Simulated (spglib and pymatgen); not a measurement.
Simulated powder pattern, Cu Kα1, λ = 1.54056 Å (kinematic, ideal powder, no thermal factors, no anomalous dispersion; the 14 strongest lines at most, above 1 %, up to 2θ = 90°):

```tsv
2θ (°)	I/Imax (%)
33.92	60
39.37	8.0
56.89	100
67.91	15
71.38	2.8
84.70	17
```

Task: To which candidate does the pattern belong?
A. BeP2, C2/c (No. 15), a = 10.0353 Å, b = 10.0340 Å, c = 7.9179 Å, α = γ = 90.00°, β = 108.45°
B. Be2B, Fm-3m (No. 225), a = b = c = 4.5738 Å, α = β = γ = 90.00°
C. BeF2, I-43m (No. 217), a = b = c = 8.2862 Å, α = β = γ = 90.00°
D. BAs, F-43m (No. 216), a = b = c = 4.8193 Å, α = β = γ = 90.00°

Result: B, Be2B, Fm-3m (No. 225), a = b = c = 4.5738 Å, α = β = γ = 90.00°

Other candidates: BeP2, DFT-relaxed, Materials Project mp-27148; BeF2, DFT-relaxed, Materials Project mp-561543; BAs, DFT-relaxed, Materials Project mp-10044.

Structure: Materials Project mp-1432, relaxed with DFT. Worked out with spglib and pymatgen to 0.01 Å.
